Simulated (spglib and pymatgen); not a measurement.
Simulated powder pattern, Fe Kα, λ = 1.93735 Å (kinematic, ideal powder, no thermal factors, no anomalous dispersion; the 14 strongest lines at most, above 1 %, up to 2θ = 90°):

```tsv
2θ (°)	I/Imax (%)
13.47	11
22.53	22
35.30	100
36.41	18
37.59	53
40.88	48
41.19	11
45.08	13
47.47	16
54.66	11
63.20	13
71.57	14
75.19	18
75.62	9.7
```

**Question.** Which structure gives this pattern?
(A) SrP, P-62m (No. 189), a = b = 8.0855 Å, c = 6.0470 Å, α = β = 90.00°, γ = 120.00°
(B) Sr5In3, I4/mcm (No. 140), a = b = 8.7705 Å, c = 16.5233 Å, α = β = γ = 90.00°
(C) SrO2, Pnma (No. 62), a = 8.5112 Å, b = 4.9470 Å, c = 4.7242 Å, α = β = γ = 90.00°
(D) SrCl2, Fm-3m (No. 225), a = b = c = 6.9995 Å, α = β = γ = 90.00°

**Answer.** B, Sr5In3, I4/mcm (No. 140), a = b = 8.7705 Å, c = 16.5233 Å, α = β = γ = 90.00°

Other candidates: SrP, DFT-relaxed, Materials Project mp-7931; SrO2, DFT-relaxed, Materials Project mp-726705; SrCl2, DFT-relaxed, Materials Project mp-23209.

Coordinates from mp-570362 of the Materials Project (computed, not measured). Analysis: spglib and pymatgen, 0.01 Å.
